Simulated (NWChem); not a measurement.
System: tetraantimony (Sb$_{4}$); SMILES [Sb]12[Sb]3[Sb]1[Sb]23

Computed with NWChem. Structure relaxed at the PBE0/def2-SVP level. No frequency run checked for a minimum. def2 effective core potentials on Sb; no spin-orbit coupling. Level PBE/def2-SVPD: single points from the atomic guess with DIIS by default; each run changes one setting, and all converged runs end within 0.3 mHa of each other. NWChem's automatic level shift, which a small gap switches on, acted in some of these runs.

**Question.** Which setting needs the most SCF iterations, or fails (DIIS on 20 Fock matrices; core-Hamiltonian guess; defaults; no level shifting; no DIIS, 40 % damping)?

**Answer.** no DIIS, 40 % damping, which doesn't converge.
| setting | SCF iterations |
|---|---|
| defaults | 6 |
| DIIS on 20 Fock matrices | 6 |
| no level shifting | 6 |
| core-Hamiltonian guess | 20 |
| no DIIS, 40 % damping | not converged in 200 |
